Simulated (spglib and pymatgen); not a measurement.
Space group P-4m2 (No. 115); a = 4.5814 Å, b = 4.5814 Å, c = 10.0406 Å, α = 90.00°, β = 90.00°, γ = 90.00°

```tsv
atom	site	symmetry	x	y	z
Ce	2g	2mm.	0.5000	0.0000	0.2416
Zn	1b	-4m2	0.5000	0.5000	0.0000
Bi	2g	2mm.	0.0000	0.5000	0.1561
Bi	1c	-4m2	0.5000	0.5000	0.5000
Bi	1d	-4m2	0.0000	0.0000	0.5000
```

**Question.** List all atoms of the conventional cell.

**Answer.** 7 atoms, in fractional coordinates:

```tsv
atom	x	y	z
Ce	0.0000	0.5000	0.7584
Ce	0.5000	0.0000	0.2416
Zn	0.5000	0.5000	0.0000
Bi	0.0000	0.5000	0.1561
Bi	0.5000	0.0000	0.8439
Bi	0.5000	0.5000	0.5000
Bi	0.0000	0.0000	0.5000
```

Coordinates from mp-1226818 of the Materials Project (computed, not measured). By spglib and pymatgen, symprec 0.01 Å.
